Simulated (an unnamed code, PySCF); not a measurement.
SiH2I2, SMILES I[SiH2]I. Atoms are numbered in the order given.

```xyz
5

Si     0.0000     0.0000     1.1832
I      2.0389     0.0000    -0.1943
I     -2.0389     0.0000    -0.1943
H      0.0000     1.2281     2.0149
H      0.0000    -1.2281     2.0149
```
Charge 0, spin multiplicity 1.

Geometry optimised at B3LYP-D3(BJ)/def2-SVP. The isomer is the one that the SMILES or the coordinates give; other isomers of the formula were not compared. The def2 effective core potentials stand for the cores of I; spin–orbit coupling is left out.

Vertical ionisation energy (IE) and electron affinity (EA) in eV. Rows of orbital energies are one-electron estimates. Where ΔSCF, EOM or ADC give a negative EA the extra electron is unbound and the value depends on the basis.

| level | IE | EA |
|---|---|---|
| −ε(HOMO), −ε(LUMO), M06-2X/def2-TZVPD (PySCF) | 8.86 | 1.00 |
| −ε(HOMO), −ε(LUMO), PBE/def2-TZVPD (PySCF) | 6.66 | 2.44 |
| ΔSCF, ωB97X-V/def2-SVPD (unnamed code), final states of multiplicity 2 and 2 | 9.96 | -0.04 |
| ΔSCF, PBE/def2-SVPD (unnamed code), final states of multiplicity 2 and 2 | 9.31 | 0.31 |

Problem. What vertical singlet–triplet gap does ΔSCF give with ωB97X-V/def2-SVPD (unnamed code) and with PBE/def2-SVPD (unnamed code)? (An estimate is asked for; the answer gives what the named calculation found.)

Solution. 4.98 and 4.15 eV (triplet above singlet where positive).
